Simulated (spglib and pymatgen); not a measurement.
Space group Cmmm (No. 65); a = 4.177 Å, b = 14.104 Å, c = 4.133 Å, α = β = γ = 90.00°

```csv
atom,site,symmetry,x,y,z
Pr,2a,mmm,0.0000,0.0000,0.0000
Si,4j,m2m,0.5000,0.0893,0.5000
Re,4j,m2m,0.5000,0.3103,0.5000
Re,4i,m2m,0.0000,0.3039,0.0000
```

How many optical modes are there at Γ, of which symmetry, and which show in IR and Raman spectra?

Point group mmm, 7 atoms in the primitive cell, 21 modes. Γ = 3Ag + 3B1g + 3B3g + 4B1u + 4B2u + 4B3u. Acoustic: B1u + B2u + B3u. IR active: 3B1u + 3B2u + 3B3u. Raman active: 3Ag + 3B1g + 3B3g. Silent: none. (Labels as in phonopy's character tables, standard setting.)

State what symmetry allows for the dielectric, piezoelectric and elastic tensors.


| Quantity | Result |
|---|---|
| Point group | mmm |
| Centre of inversion | yes |
| Chiral (Sohncke) group | no |
| Spontaneous polarisation | forbidden |
| Dielectric tensor | 3 independent; non-zero ε11, ε22, ε33 |
| Piezoelectric tensor | all zero |
| Elastic tensor | 9 independent; non-zero C11, C12, C13, C22, C23, C33, C44, C55, C66 |

(Cartesian frame: a along x, b in the xy plane; Voigt indices.)

The structure is the DFT-relaxed one (GGA, GGA+U or r2SCAN) of Materials Project entry mp-1025309. Worked out with spglib and pymatgen to 0.01 Å.
